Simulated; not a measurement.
Cartesian coordinates (Å):
```xyz
7

N     -1.5228     0.0430    -0.1125
Al     0.0312    -0.3689    -0.8629
N      1.5251    -0.0718     0.0470
H     -1.6414     0.4478     0.8034
H     -2.4176    -0.0929    -0.5523
H      2.4484    -0.2710    -0.2999
H      1.5772     0.3139     0.9772
```
Charge 0, spin multiplicity 2.

Calculation: frozen-core CCSD(T)/cc-pVTZ // CAM-B3LYP-D3(BJ)/def2-TZVP.

The HF energy is -353.24608 Ha and the MP2 correlation energy comes out as -0.49260 Ha.

**Question.** Estimate the CCSD correlation energy, the (T) correction, the total energy and the T1 diagnostic.

**Answer.** 
```yaml
CCSD correlation energy: -0.51183 Ha
"(T) correction": -0.01936 Ha
CCSD(T) total energy: -353.77726 Ha
T1 diagnostic: 0.012
```
